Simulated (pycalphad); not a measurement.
# Effect of Cu content in Al-Cu-Mg

CALPHAD calculation (pycalphad, COST 507 light-alloy database (1999)), 1 atm. The data set is of 1999 and partly superseded. Amounts are mole fractions of atoms. Kinetics are ignored, which matters at the lower temperatures.

```tsv
alloy	liquidus (K)	first solid	solidus (K)	phases at 350 K
Al-2.645Cu-0.4526Mg (wt.%)	924	fcc	862	fcc 0.96, SPHASE 0.02, ALCU_THETA 0.02
Al-5.189Cu-0.4459Mg (wt.%)	…	fcc	…	…
Al-7.68Cu-0.4393Mg (wt.%)	911	fcc	813	fcc 0.89, ALCU_THETA 0.09, SPHASE 0.02
Al-10.08Cu-0.433Mg (wt.%)	904	fcc	812	fcc 0.86, ALCU_THETA 0.12, SPHASE 0.02
Al-14.69Cu-0.4208Mg (wt.%)	891	fcc	812	fcc 0.79, ALCU_THETA 0.19, SPHASE 0.02
Al-19.05Cu-0.4093Mg (wt.%)	877	fcc	811	fcc 0.72, ALCU_THETA 0.26, SPHASE 0.02
```

Task: What belongs in the gaps?

Result: 
- Al-5.189Cu-0.4459Mg (wt.%), liquidus (K): 918
- Al-5.189Cu-0.4459Mg (wt.%), solidus (K): 820
- Al-5.189Cu-0.4459Mg (wt.%), phases at 350 K: fcc 0.93, ALCU_THETA 0.05, SPHASE 0.02

Database names, with the compositions (at.%) that they take in these runs: ALCU_THETA: Al 67 Cu 32; SPHASE: Al 50 Cu 25 Mg 25.
